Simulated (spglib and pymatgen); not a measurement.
## Sr₂NbCrO₆ in Fm-3m

```cif
data_Cr4Nb4O24Sr8
_chemical_formula_sum 'Sr8 Nb4 Cr4 O24'
_space_group_name_H-M_alt 'Fm-3m'
_space_group_IT_number 225
_space_group_name_Hall '-F 4 2 3'
_cell_length_a 8.01609
_cell_length_b 8.01609
_cell_length_c 8.01609
_cell_angle_alpha 90.000
_cell_angle_beta 90.000
_cell_angle_gamma 90.000
loop_
_atom_site_label
_atom_site_type_symbol
_atom_site_symmetry_multiplicity
_atom_site_Wyckoff_symbol
_atom_site_fract_x
_atom_site_fract_y
_atom_site_fract_z
_atom_site_occupancy
Sr1 Sr 8 c 0.25000 0.25000 0.25000 1
Nb1 Nb 4 b 0.50000 0.50000 0.50000 1
Cr1 Cr 4 a 0.00000 0.00000 0.00000 1
O1 O 24 e 0.00000 0.00000 0.24980 1
```

### Question
Do the factor-group analysis of the Γ-point phonons.

### Answer
Point group m-3m, 10 atoms in the primitive cell, 30 modes. Γ = A1g + Eg + T1g + 2T2g + 5T1u + T2u. Acoustic: T1u. IR active: 4T1u. Raman active: A1g + Eg + 2T2g. Silent: T1g + T2u. (Labels as in phonopy's character tables, standard setting.)

Coordinates from mp-1205690 of the Materials Project (computed, not measured). By spglib and pymatgen, symprec 0.01 Å.
